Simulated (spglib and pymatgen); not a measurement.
A powder of Mg3Ir is hexagonal.

Simulated powder pattern, Mo Kα, λ = 0.71073 Å (kinematic, ideal powder, no thermal factors, no anomalous dispersion; the 18 strongest lines at most, above 1 %, up to 2θ = 45°):

| 2θ (°) | I/Imax (%) |
|---|---|
| 9.97 | 40 |
| 10.36 | 28 |
| 11.50 | 100 |
| 14.40 | 8.6 |
| 18.00 | 58 |
| 18.25 | 68 |
| 20.62 | 40 |
| 21.42 | 21 |
| 25.74 | 26 |
| 27.04 | 21 |
| 27.21 | 10 |
| 28.11 | 20 |
| 31.44 | 12 |
| 31.59 | 28 |
| 33.06 | 10 |
| 35.39 | 16 |
| 38.36 | 7.9 |
| 41.07 | 12 |

Q: Index the lines and give the lattice centring and cell parameters.

A: Centring P, a = 4.543 Å, b = 4.543 Å, c = 8.182 Å, α = 90.00°, β = 90.00°, γ = 120.00°. Lines: 9.97° (0002), 10.36° (1 0 -1 0), 11.50° (1 0 -1 1), 14.40° (1 0 -1 2), 18.00° (1 1 -2 0), 18.25° (1 0 -1 3), 20.62° (1 1 -2 2), 21.42° (2 0 -2 1), 25.74° (2 0 -2 3), 27.04° (1 1 -2 4), 27.21° (1 0 -1 5), 28.11° (2 1 -3 1), 31.44° (3 0 -3 0), 31.59° (2 1 -3 3), 33.06° (3 0 -3 2), 35.39° (1 1 -2 6), 38.36° (3 1 -4 1), 41.07° (3 1 -4 3). The structure behind the pattern has space group P6₃/mmc (No. 194); the lines alone need not fix it.

The structure is the DFT-relaxed one (GGA, GGA+U or r2SCAN) of Materials Project entry mp-30739. By spglib and pymatgen, symprec 0.01 Å.
